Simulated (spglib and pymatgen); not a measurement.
# Hf5(In2Rh)2 structure problem

Space group Pbam (No. 55); a = 7.553 Å, b = 17.365 Å, c = 3.354 Å, α = β = γ = 90.00°

```json
[
 {"atom": "Hf", "site": "4g", "symmetry": "..m", "x": "0.2654", "y": "0.2229", "z": "0.0000"},
 {"atom": "Hf", "site": "4g", "symmetry": "..m", "x": "0.1412", "y": "0.4191", "z": "0.0000"},
 {"atom": "Hf", "site": "2a", "symmetry": "..2/m", "x": "0.0000", "y": "0.0000", "z": "0.0000"},
 {"atom": "In", "site": "4h", "symmetry": "..m", "x": "0.3034", "y": "0.0668", "z": "0.5000"},
 {"atom": "In", "site": "4h", "symmetry": "..m", "x": "0.4442", "y": "0.3511", "z": "0.5000"},
 {"atom": "Rh", "site": "4h", "symmetry": "..m", "x": "0.0549", "y": "0.3068", "z": "0.5000"}
]
```

**Question.** List the spots of the zero-order Laue zone for the beam along [101].

**Answer.** one of each Friedel pair, out to 0.52 1/Å (kinematic intensities, thin crystal, no double diffraction; above 0.5 % of the strongest):

```tsv
hkl	g (1/Å)	d (Å)	I (%)
020	0.115	8.682	1.3
040	0.230	4.341	0.9
060	0.346	2.894	7.2
1 2 -1	0.346	2.891	4.1
1 -2 -1	0.346	2.891	4.1
1 3 -1	0.369	2.709	8.3
1 -3 -1	0.369	2.709	8.3
1 4 -1	0.399	2.504	100
1 -4 -1	0.399	2.504	100
1 5 -1	0.435	2.298	34
1 -5 -1	0.435	2.298	34
080	0.461	2.171	17
1 6 -1	0.475	2.104	1.6
1 -6 -1	0.475	2.104	1.6
1 7 -1	0.519	1.928	1.0
1 -7 -1	0.519	1.928	1.0
```

Structure: Materials Project mp-510052, relaxed with DFT. Worked out with spglib and pymatgen to 0.01 Å.
